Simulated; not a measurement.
## One base run on the (001) slab of Co (cut from a parent of space group no. 194; 4 atoms in the cell) and variants with one or two settings moved

```
CELL_PARAMETERS angstrom
      2.49721     0.00000     0.00000
     -1.24861     2.16265     0.00000
      0.00000     0.00000    18.03170
ATOMIC_POSITIONS crystal
  Co 0.33333 0.66667 0.33275
  Co 0.66667 0.33333 0.44425
  Co 0.33333 0.66667 0.55575
  Co 0.66667 0.33333 0.66725
```
Moments meant for the start (each program seeds them in its own way; μB, in the order of the atoms Co Co Co Co): 3.0 3.0 3.0 3.0.

Base run A: PBE, PAW files, self-consistent single point.

Its settings: kpoints.mp_grid.grid = 12 12 1; hamiltonian.xc = pbe; hamiltonian.pseudopotentials = {kind: paw} (an earlier, softer set of the program's PAW files); magnetization.spin_polarized = true; scf.occupations.method = fermi_dirac; scf.occupations.width = 0.1 eV; efield.axis = 3; efield.dipole_correction = true.

The starting cell comes from a database of computed structures (which also holds hypothetical and non-ambient phases and stackings), without a prior relaxation at this level. The slab is cut from that crystal, and its faces are unrelaxed. Its lattice was rescaled in the plane by a random factor within 2.5 % of one. The magnetic order is the one reached from the typed start; others were not searched systematically.

ΔF is the free energy per atom less that of run A. 

These are the values that this program gave, and no reference: magnetic slabs can end in a higher state.

Runs:
- B: kpoints.mp_grid.grid: 12 12 1 → 17 17 1
- C: scf.occupations.method: fermi_dirac → gaussian; scf.occupations.width: 0.1 eV → 0.3 eV
- D: efield.axis: 3 → default; efield.dipole_correction: true → default
- E: scf.convergence.dr2_threshold: default (1e-07 eV) → 0.001 eV
- F: parallel starting moments (0.15 0.15 0.15 0.15 μB)
- G: kpoints.mp_grid.grid: 12 12 1 → 14 14 1
- H: crystal.symmetry.detect: default → false
- I: vacuum of 28 angstrom (first run: 12 Å)
- J: scf.mixing.preconditioner: default (the program chose LDOS) → kerker_dos
- K: scf.mixing.algorithm: default (the program chose MSR1) → msr1
- L: scf.mixing.algorithm: default (the program chose MSR1) → anderson; scf.mixing.beta: default → 0.05

```json
[
 {"run": "A", "ΔF (meV/atom)": "0.00", "largest force (eV/Å)": "0.500", "size of the net moment (μB/atom)": "1.70", "k-points": "19"},
 {"run": "B", "ΔF (meV/atom)": "-1.71", "largest force (eV/Å)": "0.513", "size of the net moment (μB/atom)": "1.70", "k-points": "33"},
 {"run": "C", "ΔF (meV/atom)": "-6.0", "largest force (eV/Å)": "0.452", "size of the net moment (μB/atom)": "1.69", "k-points": "19"},
 {"run": "D", "ΔF (meV/atom)": "0.00", "largest force (eV/Å)": "0.500", "size of the net moment (μB/atom)": "1.70", "k-points": "19"},
 {"run": "E", "ΔF (meV/atom)": "0.19", "largest force (eV/Å)": "0.510", "size of the net moment (μB/atom)": "1.70", "k-points": "19"},
 {"run": "F", "ΔF (meV/atom)": "0.00", "largest force (eV/Å)": "0.500", "size of the net moment (μB/atom)": "1.70", "k-points": "19"},
 {"run": "G", "ΔF (meV/atom)": "-0.88", "largest force (eV/Å)": "0.505", "size of the net moment (μB/atom)": "1.68", "k-points": "24"},
 {"run": "H", "ΔF (meV/atom)": "0.00", "largest force (eV/Å)": "0.500", "size of the net moment (μB/atom)": "1.70", "k-points": "74"},
 {"run": "I", "ΔF (meV/atom)": "0.00", "largest force (eV/Å)": "0.500", "size of the net moment (μB/atom)": "1.70", "k-points": "19"},
 {"run": "J", "ΔF (meV/atom)": "0.00", "largest force (eV/Å)": "0.500", "size of the net moment (μB/atom)": "1.70", "k-points": "19"},
 {"run": "K", "ΔF (meV/atom)": "0.00", "largest force (eV/Å)": "0.500", "size of the net moment (μB/atom)": "1.70", "k-points": "19"},
 {"run": "L", "ΔF (meV/atom)": "0.00", "largest force (eV/Å)": "0.500", "size of the net moment (μB/atom)": "1.70", "k-points": "19"}
]
```

Run B against A: The free energy goes down by 1.7 meV/atom, the largest force goes from 0.500 to 0.513 eV/Å and the size of the net moment stays at 1.70 μB/atom.

Run C against A: The free energy goes down by 6.0 meV/atom, the largest force goes from 0.500 to 0.452 eV/Å and the size of the net moment hardly changes (1.70 to 1.69 μB/atom).

Keys are those of the program.
